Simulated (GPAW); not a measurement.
GPAW run on MoSi2 (I4mm, 3 atoms in the cell): relaxation of the atoms.

Method: PBE, GPAW PAW datasets PBE (gpaw-data 1.0.1) (plane waves; GPAW).

The change in words: one atom moved by 0.15 angstrom; convergence.density: default → 1e-05 e/electron; optimizer: default → BFGS; fmax: default → 0.02 eV/Å. Reference geometry:
```xyz
3
Lattice="-1.5970 1.5970 3.9054 1.5970 -1.5970 3.9054 1.5970 1.5970 -3.9054" Properties=species:S:1:pos:R:3 pbc="T T T"
Si     0.0000     0.0000     5.1941
Si     0.0000     0.0000     2.6166
Mo     0.0000     0.0000     0.0000
```

Reference input (self-consistent single point, DFT PBE, plane waves, GPAW PAW datasets PBE (gpaw-data 1.0.1)): mode = pw; ecut = 600 eV; xc = PBE; kpts = 7 7 7; mesh shift (steps) = 0 0 0; occupations.name = methfessel-paxton; occupations.width = 0.1 eV; occupations.order = 0; nbands = -7; symmetry.symmorphic = false; symmetry.tolerance = 0.0005; maxiter = 150. This run's input differs from it in these lines:

```diff
@@ -1,2 +1,3 @@
 from ase import Atoms
+from ase.optimize import BFGS
 from ase.units import GPa
@@ -8,3 +9,3 @@
                     [1.596975, 1.596975, -3.905375]],
-              positions=[[-0.000000, 0.000000, 5.194149],
+              positions=[[-0.000000, 0.000000, 5.344146],
                          [-0.000000, 0.000000, 2.616601],
@@ -18,2 +19,3 @@
             nbands=-7,
+            convergence={'density': 1e-05},
             symmetry={'symmorphic': False, 'tolerance': 0.0005},
@@ -22,2 +24,8 @@
 atoms.calc = calc
+
+opt = BFGS(atoms, logfile='-')
+converged = opt.run(fmax=0.02, steps=40)
+print('Relaxation converged:', converged)
+print('Cell:', atoms.cell.cellpar().round(4))
+print(atoms.get_scaled_positions().round(5))
```

Output (repeated stretches shortened):

```
     iter     time        total  log10-change:
                         energy   eigst   dens
iter:   1 --:--:--   -24.335120
iter:   2 --:--:--   -24.115859   -0.62  -1.11
iter:   3 --:--:--   -23.455106   -1.22  -1.14
iter:   4 --:--:--   -23.442994   -2.43  -1.27
iter:   5 --:--:--   -23.377048   -1.64  -1.34
iter:   6 --:--:--   -23.371710   -3.07  -2.02
iter:   7 --:--:--   -23.362744   -3.24  -2.25
iter:   8 --:--:--   -23.365915c  -3.96  -2.59
iter:   9 --:--:--   -23.361579c  -3.46  -2.54
iter:  10 --:--:--   -23.361568c  -4.58  -3.09
iter:  11 --:--:--   -23.361553c  -5.80  -3.17
iter:  12 --:--:--   -23.361517c  -5.70  -3.25
iter:  13 --:--:--   -23.361504c  -6.65  -3.39
iter:  14 --:--:--   -23.361494c  -6.00  -3.45
iter:  15 --:--:--   -23.361494c  -6.57  -3.58
iter:  16 --:--:--   -23.361499c  -6.31  -3.58
iter:  17 --:--:--   -23.361494c  -6.80  -4.04
iter:  18 --:--:--   -23.361494c  -7.99c -4.58
iter:  19 --:--:--   -23.361495c  -7.71c -4.69
iter:  20 --:--:--   -23.361495c  -8.41c -5.05c
Converged after 20 iterations.

Dipole moment: (0.000000, -0.000000, 0.494287) |e|*Ang

Energy contributions relative to reference atoms: (reference = -125906.761132)

Kinetic:         +3.920560
Potential:       -3.841019
External:        +0.000000
XC:             -23.135102
Entropy (-ST):   -0.002174
Local:           -0.304847
SIC:             +0.000000
--------------------------
Free energy:    -23.362582
Extrapolated:   -23.361495

Showing only first 2 kpts
 Kpt  Band  Eigenvalues  Occupancy
  0     9      9.41147    2.00000
  0    10     12.81516    0.00000
  0    11     15.07667    0.00000
  0    12     15.10453    0.00000

  1     9     10.52923    2.00000
  1    10     11.12837    2.00000
  1    11     14.47207    0.00000
  1    12     15.76109    0.00000

Fermi level: 12.18730

No gap
   [... lines left out ...]
Atomic positions and initial magnetic moments
Free energy:    -23.436700
Fermi level: 12.19901
No gap
Atomic positions and initial magnetic moments
Free energy:    -23.509630
Fermi level: 12.27079
No gap
Atomic positions and initial magnetic moments
Free energy:    -23.509719
   [... lines left out ...]
BFGS:    4 --:--:--      -23.509784        0.013058
Relaxation converged: True
Cell: [  4.5114   4.5114   4.5114 138.5372 138.5372  60.0813]
[[0.67167 0.67167 0.     ]
 [0.34106 0.34106 0.     ]
 [0.00648 0.00648 0.     ]]
Energy (eV): -23.509002
Stress tensor:
    -0.031570     0.000000     0.000000
     0.000000    -0.031570    -0.000000
     0.000000    -0.000000    -0.038160
Stress (GPa, Voigt): [-5.0581 -5.0581 -6.114  -0.      0.      0.    ]
```

The run converged. GPAW prints stress with tension positive. 

Summary of the result:
```
Quantity                                                       Value
-------------------------------------------------------  -----------
Free energy E − TS (from the program's reference atoms)  -23.5098 eV
Fermi level (on the code's own zero)                        12.27 eV
Pressure                                                    5.41 GPa
Largest force (vector length)                             0.013 eV/Å
Relaxation steps                                                   4
```

The starting cell has typed, rounded lattice constants, without a prior relaxation at this level. Its lattice was rescaled by up to half a per cent. For this run, on top of that: one atom moved by 0.15 angstrom. Spin polarisation is off. The relaxation keeps the symmetry of its start, so its end need not be a minimum.

Cost on one core of a shared machine: roughly 3 min.
